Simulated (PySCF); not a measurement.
Gas-phase reaction: 2 H3SiN(CH3)2 = N2 + 4 CH3 + Si2H6

Method: PySCF energies plus ideal-gas RRHO corrections (1 bar). † marks an energy on the PBE0/def2-TZVP geometry and frequencies; other levels use their own. MP2 freezes the core. Open shells (unrestricted): CH3 (multiplicity 2); the rest are closed-shell singlets. MP2 isn't extrapolated to the basis-set limit.

```json
[
 {"level": "HF/def2-TZVP†", "ΔH°(298 K), kJ": "382"},
 {"level": "MP2/def2-SVP†", "ΔH°(298 K), kJ": "696"},
 {"level": "MP2/def2-TZVPP†", "ΔH°(298 K), kJ": "727"},
 {"level": "PBE/def2-SVP", "ΔH°(298 K), kJ": "[?]"},
 {"level": "PBE0/def2-SVP†", "ΔH°(298 K), kJ": "[?]"},
 {"level": "PBE0/def2-TZVP", "ΔH°(298 K), kJ": "703"},
 {"level": "r2SCAN/def2-TZVP†", "ΔH°(298 K), kJ": "652"},
 {"level": "LDA/def2-TZVP†", "ΔH°(298 K), kJ": "[?]"},
 {"level": "ωB97M-V/def2-TZVP†", "ΔH°(298 K), kJ": "729"},
 {"level": "ωB97X-V/def2-TZVP†", "ΔH°(298 K), kJ": "[?]"}
]
```

Task: Fill in the missing entries.

Result: 
- PBE/def2-SVP, ΔH°(298 K), kJ: 750
- PBE0/def2-SVP†, ΔH°(298 K), kJ: 746
- LDA/def2-TZVP†, ΔH°(298 K), kJ: 986
- ωB97X-V/def2-TZVP†, ΔH°(298 K), kJ: 734
